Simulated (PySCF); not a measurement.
Gas-phase reaction: 3 SiH₄ + 4 C₃H₃ (propargyl) → 3 CH₃SiH + 3 C₃H₄ (allene)

Computed with PySCF (xtb for GFN2) and rigid-rotor harmonic-oscillator thermochemistry at 1 bar. † marks an energy on the PBE0/def2-TZVP geometry and frequencies; other levels use their own. MP2 freezes the core. Open shells (unrestricted): C₃H₃ (propargyl) (multiplicity 2); the rest are closed-shell singlets. GFN2 has no spin-polarisation term. CH₃SiH: computed as isolated molecules; such fragments, hydroxides, amides, oligomers or adducts are transient or little studied in the gas. MP2 isn't extrapolated to the basis-set limit; its ΔH°(298 K) is -373.8 kJ in def2-SVP and -405.4 kJ in def2-TZVPP. The harmonic model lacks anharmonicity and excited electronic states, which grow with temperature; levels with a mode under 35 cm⁻¹ are left out. Internal rotation in CH₃SiH is treated as a harmonic vibration of one conformer, which makes the entropy rough. Warning, spin contamination: C₃H₃ (propargyl) (HF/def2-TZVP†, MP2/def2-TZVPP†).

ΔH° and ΔS° at 298 K: GFN2-xTB -218 kJ, -136 J/K; HF/def2-TZVP† 0 kJ, -118 J/K; MP2/def2-TZVPP† -405 kJ, -118 J/K; PBE/def2-SVP -308 kJ, -114 J/K.

With the heat capacities included, give log10 K (1 bar) at 600, 1000, 1400, 1600, 2000 K from GFN2-xTB, HF/def2-TZVP†, MP2/def2-TZVPP†, PBE/def2-SVP.


```csv
T (K),GFN2-xTB,HF/def2-TZVP†,MP2/def2-TZVPP†,PBE/def2-SVP
600,11.4,-6.5,28.8,20.6
1000,3.2,-6.9,14.3,9.5
1400,-0.4,-7.1,8.0,4.7
1600,-1.6,-7.2,6.0,3.2
2000,-3.2,-7.3,3.3,1.1
```
